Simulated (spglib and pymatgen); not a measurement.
```yaml
crystal:
  lattice:
    - [5.19792, 0.00000, 0.00000]
    - [0.00000, 2.97924, 0.00000]
    - [-0.01501, 0.00000, 11.87677]
  atoms:
    - { symbol: Fe, position: [0.50094, 0.50000, 0.25140] }
    - { symbol: Fe, position: [0.49906, 0.50000, 0.74860] }
    - { symbol: Fe, position: [0.00000, 0.00000, 0.00000] }
    - { symbol: Ni, position: [0.00000, 0.00000, 0.50000] }
    - { symbol: As, position: [0.31915, 0.50000, 0.06867] }
    - { symbol: As, position: [0.68085, 0.50000, 0.93133] }
    - { symbol: As, position: [0.32268, 0.50000, 0.56982] }
    - { symbol: As, position: [0.67732, 0.50000, 0.43018] }
    - { symbol: As, position: [0.81437, 0.00000, 0.18079] }
    - { symbol: As, position: [0.18563, 0.00000, 0.81921] }
    - { symbol: As, position: [0.81762, 0.00000, 0.68618] }
    - { symbol: As, position: [0.18238, 0.00000, 0.31382] }
```

Problem. Compute the reciprocal basis b1, b2, b3 (a_i·b_j = 2π δ_ij).

Solution. rows in 1/Å:
```
1.2088  0.0000  0.0015
0.0000  2.1090  0.0000
0.0000  0.0000  0.5290
```

Zone volume 1.349 Å⁻³.

Problem. How many irreducible k-points remain of a Γ-centred 6×8×2 mesh, with time reversal?

Solution. 40 of 96.

The structure is the DFT-relaxed one (GGA, GGA+U or r2SCAN) of Materials Project entry mp-1224768. (spglib and pymatgen; tolerance 0.01 Å.)
